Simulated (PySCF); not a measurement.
Gas-phase reaction: 2 SnH₃F + 2 SnF₃ → SnF₂ + 3 SnH₂F₂

Computed with PySCF and rigid-rotor harmonic-oscillator thermochemistry at 1 bar. † marks an energy on the PBE0/def2-TZVP geometry and frequencies; other levels use their own. MP2 freezes the core. Open shells (unrestricted): SnF₃ (multiplicity 2); the rest are closed-shell singlets. Sn: scalar-relativistic def2 core potential, no spin-orbit coupling. SnH₃F, SnF₃, SnH₂F₂: computed as isolated molecules; such fragments, hydroxides, amides, oligomers or adducts are transient or little studied in the gas. MP2 isn't extrapolated to the basis-set limit; its ΔH°(298 K) is -229.2 kJ in def2-SVP and -258.9 kJ in def2-TZVPP. The harmonic model lacks anharmonicity and excited electronic states, which grow with temperature; levels with a mode under 35 cm⁻¹ are left out.

ΔH° and ΔS° at 298 K: BLYP/def2-TZVP† -226 kJ, -3 J/K; M06-2X/def2-TZVP† -224 kJ, -3 J/K; MP2/def2-TZVPP† -259 kJ, -3 J/K; PBE/def2-SVP -210 kJ, -7 J/K.

Problem. With the heat capacities included, give log10 K (1 bar) at 500, 1400, 1600, 1800, 2000 K from BLYP/def2-TZVP†, M06-2X/def2-TZVP†, MP2/def2-TZVPP†, PBE/def2-SVP.

Solution. 
```csv
T (K),BLYP/def2-TZVP†,M06-2X/def2-TZVP†,MP2/def2-TZVPP†,PBE/def2-SVP
500,23.4,23.2,26.9,21.5
1400,8.2,8.2,9.5,7.4
1600,7.2,7.1,8.3,6.4
1800,6.4,6.3,7.3,5.6
2000,5.7,5.7,6.6,5.0
```
